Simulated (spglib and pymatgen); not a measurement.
**CeGa₃Ag in I-4m2**

```cif
data_Ag2Ce2Ga6
_chemical_formula_sum 'Ce2 Ga6 Ag2'
_space_group_name_H-M_alt 'I-4m2'
_space_group_IT_number 119
_space_group_name_Hall 'I -4 -2'
_cell_length_a 4.34581
_cell_length_b 4.34581
_cell_length_c 10.82457
_cell_angle_alpha 90.000
_cell_angle_beta 90.000
_cell_angle_gamma 90.000
loop_
_atom_site_label
_atom_site_type_symbol
_atom_site_symmetry_multiplicity
_atom_site_Wyckoff_symbol
_atom_site_fract_x
_atom_site_fract_y
_atom_site_fract_z
_atom_site_occupancy
Ce1 Ce 2 a 0.00000 0.00000 0.00000 1
Ga1 Ga 4 e 0.00000 0.00000 0.38672 1
Ga2 Ga 2 c 0.00000 0.50000 0.25000 1
Ag1 Ag 2 d 0.50000 0.00000 0.25000 1
```

Problem. Do the factor-group analysis of the Γ-point phonons.

Solution. Point group -42m, 5 atoms in the primitive cell, 15 modes. Γ = A1 + 4B2 + 5E. Acoustic: B2 + E. IR active: 3B2 + 4E. Raman active: A1 + 3B2 + 4E. Silent: none. (Labels as in phonopy's character tables, standard setting.)

Structure: Materials Project mp-1226621, relaxed with DFT. Analysis: spglib and pymatgen, 0.01 Å.
